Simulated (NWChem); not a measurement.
# C3H6OSi; SMILES C=C1O[SiH2]C1

```xyz
11

C      0.1131     2.2005     0.0000
C      0.0005     0.8733     0.0000
C     -1.2282    -0.0289     0.0000
Si     0.0734    -1.3898     0.0000
O      1.0730     0.0006     0.0000
H     -0.7805     2.8252     0.0000
H      1.0968     2.6732     0.0000
H     -1.8583     0.0731     0.8958
H     -1.8583     0.0731    -0.8958
H      0.2378    -2.2309     1.2183
H      0.2378    -2.2309    -1.2183
```
Atoms are numbered in this order, from 1.

Program: NWChem. Pople sets run with spherical d functions. Medium grid unless said otherwise, to which SCAN and Minnesota functionals are sensitive. The geometry was optimised at PBE0/def2-SVP. B3LYP is NWChem's, with the RPA form of VWN correlation. Total energies of different functionals are on different scales.

```
level                                                             energy (Ha)  highest occupied level (eV)  orbital gap (eV)  dipole (D)
----------------------------------------------------------------  -----------  ---------------------------  ----------------  ----------
B3LYP/6-31G*                                                        -482.6256                        -5.99              5.75        2.21
PBE/6-31G*                                                          -482.2136                        -5.03              4.11        2.08
BHandHLYP/6-31G*                                                    -482.4934                        -7.30              8.17        2.37
PBE0/6-31G*                                                         -482.2613                        -6.27              6.21        2.24
MN15-L/6-31G*                                                       -482.3568                          [?]               [?]        2.13
KT2/6-31G*                                                          -488.2958                        -5.06              4.04        2.09
HCTH/407/6-31G*                                                     -482.6077                        -5.20              4.20        2.12
LC-wPBE (HJS exchange hole, range parameter 0.4 per bohr)/6-31G*    -482.3538                        -9.00             11.15        2.31
PW91/6-31G*                                                         -482.5095                        -5.07              4.08        2.09
LC-BLYP (range parameter 0.33 per bohr)/6-31G*                      -481.9139                        -8.49             10.34        2.28
r2SCAN/6-31G*                                                       -482.4668                        -5.30              4.76        2.20
```

### Question
Some entries are withheld; supply them.

### Answer

- MN15-L/6-31G*, highest occupied level (eV): -5.45
- MN15-L/6-31G*, orbital gap (eV): 4.83
